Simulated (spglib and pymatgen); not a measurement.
Space group R-3m, hexagonal axes (No. 166); a = 8.103 Å, b = 8.103 Å, c = 15.084 Å, α = 90.00°, β = 90.00°, γ = 120.00°

| atom | site | symmetry | x | y | z |
|---|---|---|---|---|---|
| Na | 6c | 3m | 0.0000 | 0.0000 | 0.2652 |
| Na | 3b | -3m | 0.0000 | 0.0000 | 0.5000 |
| Rh | 3a | -3m | 0.0000 | 0.0000 | 0.0000 |
| N | 18h | .m | 0.1254 | 0.2509 | 0.0762 |
| O | 18h | .m | 0.1235 | 0.2471 | 0.1586 |
| O | 18h | .m | 0.2043 | 0.4087 | 0.0373 |

### Question
Which reflections appear in the electron diffraction pattern down [111]?

### Answer
one of each Friedel pair, out to 0.64 1/Å (kinematic intensities, thin crystal, no double diffraction; above 0.5 % of the strongest):

```
hkl      g (1/Å)  d (Å)  I (%)
-------  -------  -----  -----
0 1 -1     0.157  6.362     29
0 2 -2     0.314  3.181     95
3 -2 -1    0.383  2.612    0.8
3 -1 -2    0.400  2.502    100
3 -3 0     0.428  2.339    1.8
3 0 -3     0.472  2.121     29
0 3 -3     0.472  2.121    0.8
3 -4 1     0.518  1.930    9.3
3 1 -4     0.578  1.729     23
0 4 -4     0.629  1.591     55
3 -5 2     0.635  1.574    4.2
```

Structure: Materials Project mp-14374, relaxed with DFT. Worked out with spglib and pymatgen to 0.01 Å.
